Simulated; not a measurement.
Input:

Input for the program:
```yaml
crystal:
  periodic: [false, false, false]
  atoms:
    - {symbol: Pb, position_ang: [0.01867915, -0.00786748, 0.25330356]}
    - {symbol: F, position_ang: [0.74587560, 1.44027966, -1.17159474]}
    - {symbol: F, position_ang: [-0.91606341, -1.36859816, -1.13628212]}
basis:
  gaussian:
    orbitals: def2-SVPD
total_charge: -1
magnetization: {spin_polarized: true, initial_magnetization: 1}
correlation: {method: ccsd_t, electrons: outside_noble_gas}
output: {forces: true}
```

Which total energy does the run end on?

-391.15106 Eh (CCSD(T)/def2-SVPD). The basis has 78 functions.
